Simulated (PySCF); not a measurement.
Gas-phase reaction: 3 SiH2(NH2)2 = 2 N + 4 NH3 + c-Si3H6

Method: PySCF energies (xtb for GFN2) plus ideal-gas RRHO corrections (1 bar). † marks an energy on the PBE0/def2-TZVP geometry and frequencies; other levels use their own. MP2 freezes the core. 6-31G* has spherical d functions here. Open shells (unrestricted): N (multiplicity 4); the rest are closed-shell singlets. GFN2 has no spin-polarisation term. B3LYP is the form with VWN-RPA correlation. No R ln 2 is added for the mirror-image form of SiH2(NH2)2. SiH2(NH2)2, c-Si3H6: computed as isolated molecules; such fragments, hydroxides, amides, oligomers or adducts are transient or little studied in the gas. MP2 isn't extrapolated to the basis-set limit; its ΔH°(298 K) is 1368.7 kJ in def2-SVP and 1495.8 kJ in def2-TZVPP. The harmonic model lacks anharmonicity and excited electronic states, which grow with temperature; levels with a mode under 35 cm⁻¹ are left out. Internal rotation in SiH2(NH2)2 is treated as a harmonic vibration of one conformer, which makes the entropy rough.

| level | ΔE electronic, kJ | ΔH°(298 K), kJ | ΔS°(298 K), J/K | ΔG°(2000 K), kJ |
|---|---|---|---|---|
| B3LYP/def2-TZVP† | 1497 | 1464 | 515 | 472 |
| GFN2-xTB | 2417 | 2385 | 525 | 1374 |
| HF/6-31G* | 951 | 918 | 512 | -69 |
| MP2/def2-TZVPP† | 1529 | 1496 | 515 | 504 |
| PBE/def2-SVP | 1498 | 1465 | 520 | 467 |
| PBE/def2-TZVP† | 1511 | 1477 | 515 | 486 |
ΔH° is lowest at HF/6-31G* and highest at GFN2-xTB. No reference value is set beside these.
